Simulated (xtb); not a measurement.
C3H8B3O3 (SMILES [CH2]B1OB(C)OB(C)O1), doublet, at a GFN2-xTB geometry; xtb 6.7.1 with GFN1-xTB.

Input for xtb:
```
$ xtb mol.xyz --gfn 1 --uhf 1 --json

# file mol.xyz
17

C     -0.26100714     2.93394612     0.24581872
B     -0.12611304     1.42106687     0.11805873
O     -1.23641794     0.63278972    -0.08469007
B     -1.12369585    -0.72122454    -0.20164572
C     -2.41322364    -1.61752584    -0.44065658
O      0.11617926    -1.29313836    -0.11300950
B      1.23765692    -0.53490907     0.09028206
C      2.66462370    -1.22252707     0.20857732
O      1.10871613     0.81748278     0.20330104
H     -1.21108123     3.43410707     0.18319979
H      0.58713662     3.57583834     0.40503417
H     -2.88036857    -1.37089439    -1.39088603
H     -2.17521075    -2.67612610    -0.44619867
H     -3.15924620    -1.43755258     0.32885779
H      3.44509617    -0.59920385    -0.21720253
H      2.91814164    -1.37899353     1.25484862
H      2.68611502    -2.19227379    -0.27837725
```

Question: What does xtb print? Leave out banner, timings and long lists.

Answer: 
```
   ID    Z sym.   atoms
    1    6 C      1, 5, 8
    2    5 B      2, 4, 7
    3    8 O      3, 6, 9
    4    1 H      10-17

           -------------------------------------------------
          |                Calculation Setup                |
           -------------------------------------------------

           -------------------------------------------------
          |                 G F N 1 - x T B                 |
           -------------------------------------------------

          ...................................................
          :                      SETUP                      :
          :.................................................:
          :  # basis functions                  52          :
          :  # atomic orbitals                  52          :
          :  # shells                           34          :
          :  # electrons                        47          :
          :  # halogen bonds                     0          :
          :  max. iterations                   250          :
          :  Hamiltonian                  GFN1-xTB          :
          :  restarted?                      false          :
          :  GBSA solvation                  false          :
          :  PC potential                    false          :
          :  electronic temp.          300.0000000     K    :
          :  accuracy                    1.0000000          :
          :  -> integral cutoff          0.2500000E+02      :
          :  -> integral neglect         0.1000000E-07      :
          :  -> SCF convergence          0.1000000E-05 Eh   :
          :  -> wf. convergence          0.2000000E-04 e    :
          :  Broyden damping             0.4000000          :
          :  net charge                          0          :
          :  unpaired electrons                  1          :
          ...................................................

 iter      E             dE          RMSdq      gap      omega  full diag
   1    -29.2840806 -0.292841E+02  0.946E+00    5.95       0.0  T
   2    -29.5163113 -0.232231E+00  0.527E+00    5.04       1.0  T
   3    -29.5170836 -0.772341E-03  0.160E+00    4.63       1.0  T
   4    -29.5197644 -0.268080E-02  0.564E-01    5.17       1.0  T
   5    -29.5241632 -0.439874E-02  0.137E-01    4.98       1.0  T
   6    -29.5243642 -0.201059E-03  0.362E-02    4.93       1.0  T
   7    -29.5243831 -0.189162E-04  0.383E-03    4.91       6.3  T
[...]
         :: total energy             -29.229309597498 Eh    ::
[...]
     8C    -0.19942 -0.28243   1.026  3.174  0.000
     9O    -0.50692 -0.45412   1.663  4.844  0.000
    10H     0.04455  0.10285   0.955  0.000  0.000
    11H     0.04456  0.10286   0.955  0.000  0.000
    12H     0.04317  0.10124   0.957  0.000  0.000
    13H     0.03758  0.09632   0.962  0.000  0.000
    14H     0.04217  0.10032   0.958  0.000  0.000
    15H     0.03956  0.09797   0.960  0.000  0.000
    16H     0.04467  0.10263   0.955  0.000  0.000
    17H     0.03879  0.09737   0.961  0.000  0.000

Wiberg/Mayer (AO) data.
largest (>0.10) Wiberg bond orders for each atom

 ---------------------------------------------------------------------------
     #   Z sym  total        # sym  WBO       # sym  WBO       # sym  WBO
 ---------------------------------------------------------------------------
     1   6 C    3.231 --     2 B    1.154    11 H    0.988    10 H    0.988
     2   5 B    3.274 --     1 C    1.154     3 O    1.030     9 O    1.029
     3   8 O    2.242 --     4 B    1.067     2 B    1.030
     4   5 B    3.209 --     3 O    1.067     6 O    1.054     5 C    0.993
     5   6 C    3.979 --     4 B    0.993    13 H    0.987    14 H    0.973
                            12 H    0.971
     6   8 O    2.244 --     4 B    1.054     7 B    1.052
     7   5 B    3.209 --     9 O    1.068     6 O    1.052     8 C    0.993
     8   6 C    3.979 --     7 B    0.993    17 H    0.984    15 H    0.981
                            16 H    0.966
     9   8 O    2.242 --     7 B    1.068     2 B    1.029
    10   1 H    1.003 --     1 C    0.988
    11   1 H    1.003 --     1 C    0.988
    12   1 H    1.001 --     5 C    0.971
    13   1 H    1.003 --     5 C    0.987
    14   1 H    1.002 --     5 C    0.973
    15   1 H    1.002 --     8 C    0.981
    16   1 H    1.001 --     8 C    0.966
    17   1 H    1.002 --     8 C    0.984
 ---------------------------------------------------------------------------

Topologies differ in total number of bonds
Writing topology from bond orders to xtbtopo.mol

 dipole moment from electron density (au)
     X       Y       Z
  -0.0348   0.2739   0.0426  total (Debye):    0.710

           -------------------------------------------------
          | TOTAL ENERGY              -29.229309597498 Eh   |
          | GRADIENT NORM               0.048817332688 Eh/α |
          | HOMO-LUMO GAP               4.914538765919 eV   |
           -------------------------------------------------

normal termination of xtb
```
